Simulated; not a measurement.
## CrPdO2: non-collinear orders

Do the moments of CrPdO2 prefer to cant? Several patterns are started on spinors.

Main program and level: unnamed code; PBEsol with U = 3.5 eV on Cr d (ortho-atomic projectors), PAW set soft_1 (files made for PBE).

Most raw output is cut from this account.

## (1) The structure

Symmetry: R-3m, No. 166, trigonal system. The conventional cell has a = 2.944 Å, b = 2.944 Å, c = 18.058 Å, α = 90.00°, β = 90.00°, γ = 120.00°. Nearest to Cr lie 6 O at 1.97 Å. Nearest to Pd lie 2 O at 2.01 Å. Nearest to O lie 3 Cr at 1.97 Å and 1 Pd at 2.01 Å. Farther neighbours and most contacts between anions are not listed.

The cell comes from the Materials Project, a database of computed structures, and the real compound, where it exists, may take another one.

The cell of this run holds 12 atoms, 3 of them with a starting moment; values «a cell» refer to the cell of the run in question.

## (2) Two spin channels first

The work starts on two spin channels, which tell the size of the moments.

input.yaml reads:

```yaml
crystal:
  lattice:
    - [4.4161688703, 2.549676286, 0.0]
    - [0.0, 5.099352572, 0.0]
    - [1.4720562901, 0.8498920953, 6.0193976397]
  atoms:
    - { symbol: Cr, position: [0.5, 0.0, 0.5], spin: 3.0 }
    - { symbol: Cr, position: [0.8333333333, 0.3333333333, 0.5], spin: 3.0 }
    - { symbol: Cr, position: [0.1666666667, 0.6666666667, 0.5], spin: 3.0 }
    - { symbol: Pd, position: [0.0, 0.0, 0.0] }
    - { symbol: Pd, position: [0.3333333333, 0.3333333333, 0.0] }
    - { symbol: Pd, position: [0.6666666667, 0.6666666667, 0.0] }
    - { symbol: O, position: [0.11132591, 0.0, 0.66602227] }
    - { symbol: O, position: [0.4446592433, 0.3333333333, 0.66602227] }
    - { symbol: O, position: [0.7779925767, 0.6666666667, 0.66602227] }
    - { symbol: O, position: [0.88867409, 0.0, 0.33397773] }
    - { symbol: O, position: [0.2220074233, 0.3333333333, 0.33397773] }
    - { symbol: O, position: [0.5553407567, 0.6666666667, 0.33397773] }
magnetization:
  spin_polarized: true
kpoints:
  mp_grid: { grid: [6, 6, 4] }
hamiltonian:
  xc: pbesol
  hubbard:
    projectors: ortho-atomic
    sites: [{ species: Cr, l: d, u_eff: 3.5 }]
  pseudopotentials: { kind: paw, paw: { folder: soft_1 }, xc_functional: pbe }
scf:
  occupations: { method: fermi_dirac, width: 0.05 }
  max_iter: 120
  convergence: { dr2_threshold: 1.0e-08 }
output:
  write_density: true
  write_potential: true
  elf: true
  volumetric_format: npy
```

The run is started by

```console
dft run input.yaml --threads 2 --pin off --max-ram 5632MiB --backend cpu --events-out ev --progress --plain --runs-dir out
```

It took 52 s on 2 threads of Arm Neoverse V2, shared host; peak memory 1.1 GiB; 99 s of CPU time.

Spin moment in the atom's sphere by atom:

```
atom  spin moment in the atom's sphere (μB)
 Cr1                                   2.45
 Cr2                                   2.45
 Cr3                                   2.45
 Pd4                                   0.01
 Pd5                                   0.01
 Pd6                                   0.01
  O7                                  -0.04
  O8                                  -0.04
  O9                                  -0.04
 O10                                  -0.04
 O11                                  -0.04
 O12                                  -0.04
```

Tables count atoms from 1; parts of the log count from 0.

The run ends ferromagnetic, with a net moment of 8.95 μB a cell. Only this order was typed.

Spin density in the ac plane at fractional y = 0.000, with atoms of Cr and Pd and O within 0.2 Å of it.

Ten even steps from '_' (-0.1 e/Å³) to '@' (3.9 e/Å³), each cell a mean:
```
____________________________
____________________________
____________________________
____________________________
____________________________
____________________________
____________::::..__________
__________..++##--__________
__________::**@@==..________
__________..::==::__________
______________....__________
____________________________
____________________________
____________________________
____________________________
____________________________
____________________________
```
Columns run along a (5.1 Å), rows up along c (6.3 Å). Atoms in or near the plane, at fractional coordinates: Cr at (0.50, 0.50), Pd at (0.00, 0.00), O at (0.11, 0.67), O at (0.89, 0.33).

Valence density in the ac plane at fractional y = 0.000, with atoms of Cr and Pd and O within 0.2 Å of it. It is the smooth field of the valence electrons, not physical close to the nuclei.

Ten steps, logarithmic in the rise over the least value, from '0' (0 e/Å³) to '9' (19 e/Å³), each cell a mean:
```
98521011101258
66410000000135
33210000000012
44310000000002
57631000000003
67752222100002
46653466310001
23333689631001
11112599842222
21001368643554
41000124324676
41000001113677
31000000001355
21000000000233
43100000001245
86310000001368
98510011101379
```
Columns run along a (5.1 Å), rows up along c (6.3 Å). Atoms in or near the plane, at fractional coordinates: Cr at (0.50, 0.50), Pd at (0.00, 0.00), O at (0.11, 0.67), O at (0.89, 0.33).

ELF in the ac plane at fractional y = 0.000, with atoms of Cr and Pd and O within 0.2 Å of it. It is the smooth field of the valence electrons, not physical close to the nuclei.

Ten even steps from '_' (0.02) to '@' (0.89), each cell a mean:
```
::====::..............::====
::--==::................--==
::::::..________________....
####**--..______________..==
%%**%%##--______________::##
%%==**%%==..::..________..##
%%####%%--::**++::..______==
--**##**::--%%%%**::__..__..
....::....++%%@@##::::====--
==..______--**##++..++%%%%%%
%%--________::==--::##%%++##
%%++__________......**%%++**
##==________________--##%%%%
--..________________..::====
::::....__________....::::::
--++--................--++--
::----::......::....::--==::
```
Columns run along a (5.1 Å), rows up along c (6.3 Å). Atoms in or near the plane, at fractional coordinates: Cr at (0.50, 0.50), Pd at (0.00, 0.00), O at (0.11, 0.67), O at (0.89, 0.33).

## (3) The same state on a denser mesh

Levels at the Fermi energy are partly filled, so moments and energy differences can hang on the k-mesh, and the state is solved again on a denser one.

input.yaml, the sections that differ from step 2:

```yaml
crystal:
  lattice:
    - [4.4161688703, 2.549676286, 0.0]
    - [0.0, 5.099352572, 0.0]
    - [1.4720562901, 0.8498920953, 6.0193976397]
  atoms:
    - { symbol: Cr, position: [0.5, 0.0, 0.5], spin: 2.45 }
    - { symbol: Cr, position: [0.8333333333, 0.3333333333, 0.5], spin: 2.45 }
    - { symbol: Cr, position: [0.1666666667, 0.6666666667, 0.5], spin: 2.45 }
    - { symbol: Pd, position: [0.0, 0.0, 0.0] }
    - { symbol: Pd, position: [0.3333333333, 0.3333333333, 0.0] }
    - { symbol: Pd, position: [0.6666666667, 0.6666666667, 0.0] }
    - { symbol: O, position: [0.11132591, 0.0, 0.66602227] }
    - { symbol: O, position: [0.4446592433, 0.3333333333, 0.66602227] }
    - { symbol: O, position: [0.7779925767, 0.6666666667, 0.66602227] }
    - { symbol: O, position: [0.88867409, 0.0, 0.33397773] }
    - { symbol: O, position: [0.2220074233, 0.3333333333, 0.33397773] }
    - { symbol: O, position: [0.5553407567, 0.6666666667, 0.33397773] }
kpoints:
  mp_grid: { grid: [9, 9, 7] }
basis:
  ecutwfc: 420.0
checkpoint:
  read: start
  write: ck
  compress: false
  write_wavefunctions: false
  write_every: 100000
# magnetization, hamiltonian, scf: as in step 2
# output: removed
```

The run is started by

```console
dft run input.yaml --threads 4 --pin off --max-ram 11264MiB --backend cpu --events-out ev --progress --plain --runs-dir out
```

The job ended after 55 s (4 threads; peak memory 2.8 GiB).

Spin moment in the atom's sphere by atom:

| atom | spin moment in the atom's sphere (μB) |
| --- | --- |
| Cr1 | 2.45 |
| Cr2 | 2.45 |
| Cr3 | 2.45 |
| Pd4 | -0.01 |
| Pd5 | -0.01 |
| Pd6 | -0.01 |
| O7 | -0.04 |
| O8 | -0.04 |
| O9 | -0.04 |
| O10 | -0.04 |
| O11 | -0.04 |
| O12 | -0.04 |

The run ends ferromagnetic, with a net moment of 8.82 μB a cell, against 8.95 μB on the first mesh.

Signs and angles in the names of the patterns follow the order of the magnetic atoms in the input, which need not be their order in space.

In the spinor runs that follow the search for lower states is off.

## (4) Start: ferro

The parallel pattern comes first.

input.yaml, as its differences from that of step 3:

```diff
@@ -6,5 +6,5 @@
   atoms:
-    - { symbol: Cr, position: [0.5, 0.0, 0.5], spin: 2.45 }
-    - { symbol: Cr, position: [0.8333333333, 0.3333333333, 0.5], spin: 2.45 }
-    - { symbol: Cr, position: [0.1666666667, 0.6666666667, 0.5], spin: 2.45 }
+    - { symbol: Cr, position: [0.5, 0.0, 0.5], spin: 2.45, spin_axis: [0.0, 0.0, 1.0] }
+    - { symbol: Cr, position: [0.8333333333, 0.3333333333, 0.5], spin: 2.45, spin_axis: [0.0, 0.0, 1.0] }
+    - { symbol: Cr, position: [0.1666666667, 0.6666666667, 0.5], spin: 2.45, spin_axis: [0.0, 0.0, 1.0] }
     - { symbol: Pd, position: [0.0, 0.0, 0.0] }
@@ -18,4 +18,2 @@
     - { symbol: O, position: [0.5553407567, 0.6666666667, 0.33397773] }
-magnetization:
-  spin_polarized: true
 kpoints:
@@ -32,9 +30,6 @@
   convergence: { dr2_threshold: 1.0e-08 }
+  lower_state_search: "off"
 basis:
   ecutwfc: 420.0
-checkpoint:
-  read: start
-  write: ck
-  compress: false
-  write_wavefunctions: false
-  write_every: 100000
+magnetization:
+  noncollinear: true
```

The run is started by

```console
dft run input.yaml --threads 2 --pin off --max-ram 5632MiB --backend cpu --events-out ev --progress --plain --runs-dir out
```

Elapsed: 10 min, on 2 threads; peak memory 4.8 GiB.

It ends ferromagnetic; the largest site carries 2.45 μB.

Spin moment in the atom's sphere by atom:

| atom | x (μB) | y (μB) | z (μB) | size |
| --- | --- | --- | --- | --- |
| Cr1 | 0.00 | 0.00 | 2.45 | 2.45 |
| Cr2 | 0.00 | 0.00 | 2.45 | 2.45 |
| Cr3 | 0.00 | 0.00 | 2.45 | 2.45 |
| Pd4 | 0.00 | 0.00 | -0.01 | 0.01 |
| Pd5 | 0.00 | 0.00 | -0.01 | 0.01 |
| Pd6 | 0.00 | 0.00 | -0.01 | 0.01 |
| O7 | 0.00 | 0.00 | -0.04 | 0.04 |
| O8 | 0.00 | 0.00 | -0.04 | 0.04 |
| O9 | 0.00 | 0.00 | -0.04 | 0.04 |
| O10 | 0.00 | 0.00 | -0.04 | 0.04 |
| O11 | 0.00 | 0.00 | -0.04 | 0.04 |
| O12 | 0.00 | 0.00 | -0.04 | 0.04 |

## (5) Start: collinear ++-

A symmetric pattern; a run keeps it where it is stationary.

input.yaml, as its differences from that of step 4:

```diff
@@ -8,3 +8,3 @@
     - { symbol: Cr, position: [0.8333333333, 0.3333333333, 0.5], spin: 2.45, spin_axis: [0.0, 0.0, 1.0] }
-    - { symbol: Cr, position: [0.1666666667, 0.6666666667, 0.5], spin: 2.45, spin_axis: [0.0, 0.0, 1.0] }
+    - { symbol: Cr, position: [0.1666666667, 0.6666666667, 0.5], spin: 2.45, spin_axis: [0.0, 0.0, -1.0] }
     - { symbol: Pd, position: [0.0, 0.0, 0.0] }
@@ -35 +35,6 @@
   noncollinear: true
+output:
+  write_density: true
+  write_potential: true
+  elf: true
+  volumetric_format: npy
```

It took 11 min on 2 threads; peak memory 4.8 GiB; 22 min of CPU time.

It ends ferrimagnetic; the largest site carries 2.42 μB.

Spin moment in the atom's sphere by atom:

```csv
atom,x (μB),y (μB),z (μB),size
Cr1,0.00,0.00,2.42,2.42
Cr2,0.00,0.00,2.42,2.42
Cr3,0.00,0.00,-2.39,2.39
Pd4,0.00,0.00,-0.01,0.01
Pd5,0.00,0.00,-0.01,0.01
Pd6,0.00,0.00,-0.01,0.01
O7,0.00,0.00,-0.01,0.01
O8,0.00,0.00,-0.01,0.01
O9,0.00,0.00,-0.01,0.01
O10,0.00,0.00,-0.01,0.01
O11,0.00,0.00,-0.01,0.01
O12,0.00,0.00,-0.01,0.01
```

## (6) Start: random 1

Random directions favour no pattern, so the moments can find one that was not thought of.

input.yaml, the sections that differ from step 5:

```yaml
crystal:
  lattice:
    - [4.4161688703, 2.549676286, 0.0]
    - [0.0, 5.099352572, 0.0]
    - [1.4720562901, 0.8498920953, 6.0193976397]
  atoms:
    - { symbol: Cr, position: [0.5, 0.0, 0.5], spin: 2.45, spin_axis: [-0.846884, 0.528333, 0.060423] }
    - { symbol: Cr, position: [0.8333333333, 0.3333333333, 0.5], spin: 2.45, spin_axis: [-0.18979, -0.981774, 0.009956] }
    - { symbol: Cr, position: [0.1666666667, 0.6666666667, 0.5], spin: 2.45, spin_axis: [-0.692496, 0.640548, 0.331885] }
    - { symbol: Pd, position: [0.0, 0.0, 0.0] }
    - { symbol: Pd, position: [0.3333333333, 0.3333333333, 0.0] }
    - { symbol: Pd, position: [0.6666666667, 0.6666666667, 0.0] }
    - { symbol: O, position: [0.11132591, 0.0, 0.66602227] }
    - { symbol: O, position: [0.4446592433, 0.3333333333, 0.66602227] }
    - { symbol: O, position: [0.7779925767, 0.6666666667, 0.66602227] }
    - { symbol: O, position: [0.88867409, 0.0, 0.33397773] }
    - { symbol: O, position: [0.2220074233, 0.3333333333, 0.33397773] }
    - { symbol: O, position: [0.5553407567, 0.6666666667, 0.33397773] }
# kpoints, hamiltonian, scf, basis, magnetization: as in step 5
# output: removed
```

The run is started by

```console
dft run input.yaml --threads 4 --pin off --max-ram 11264MiB --backend cpu --events-out ev --progress --plain --runs-dir out
```

Elapsed: 42 min, on 4 threads; peak memory 11 GiB.

The run was cut off at the time left to it in the session, and no result is taken from it.

## (7) Start: umbrella

input.yaml, the sections that differ from step 6:

```yaml
crystal:
  lattice:
    - [4.4161688703, 2.549676286, 0.0]
    - [0.0, 5.099352572, 0.0]
    - [1.4720562901, 0.8498920953, 6.0193976397]
  atoms:
    - { symbol: Cr, position: [0.5, 0.0, 0.5], spin: 2.45, spin_axis: [0.894427, 0.0, 0.447214] }
    - { symbol: Cr, position: [0.8333333333, 0.3333333333, 0.5], spin: 2.45, spin_axis: [-0.447214, 0.774597, 0.447214] }
    - { symbol: Cr, position: [0.1666666667, 0.6666666667, 0.5], spin: 2.45, spin_axis: [-0.447214, -0.774597, 0.447214] }
    - { symbol: Pd, position: [0.0, 0.0, 0.0] }
    - { symbol: Pd, position: [0.3333333333, 0.3333333333, 0.0] }
    - { symbol: Pd, position: [0.6666666667, 0.6666666667, 0.0] }
    - { symbol: O, position: [0.11132591, 0.0, 0.66602227] }
    - { symbol: O, position: [0.4446592433, 0.3333333333, 0.66602227] }
    - { symbol: O, position: [0.7779925767, 0.6666666667, 0.66602227] }
    - { symbol: O, position: [0.88867409, 0.0, 0.33397773] }
    - { symbol: O, position: [0.2220074233, 0.3333333333, 0.33397773] }
    - { symbol: O, position: [0.5553407567, 0.6666666667, 0.33397773] }
# kpoints, hamiltonian, scf, basis, magnetization: as in step 6
```

Wall time 35 min (4 threads); peak memory 11 GiB.

The run was cut off at the time left to it in the session, and no result is taken from it.

## (8) Side runs that gave no result

| changed | outcome |
| --- | --- |
| none (memory cap of the command) | refused or stopped by the program |

[Logs and program files are shortened in this print: banners, set-up blocks, solver, clock and traceback lines can be left out without a mark of their own.]

[Logs are printed without paths, hosts, clocks, repeated set-up lines and the standing remarks that a program may print on its own settings, such as how far it seeks lower states.]

[Hosts, paths, dates, database ids (printed as entryN), source tags and the programs' standing remarks are cut or masked in the printed files.]
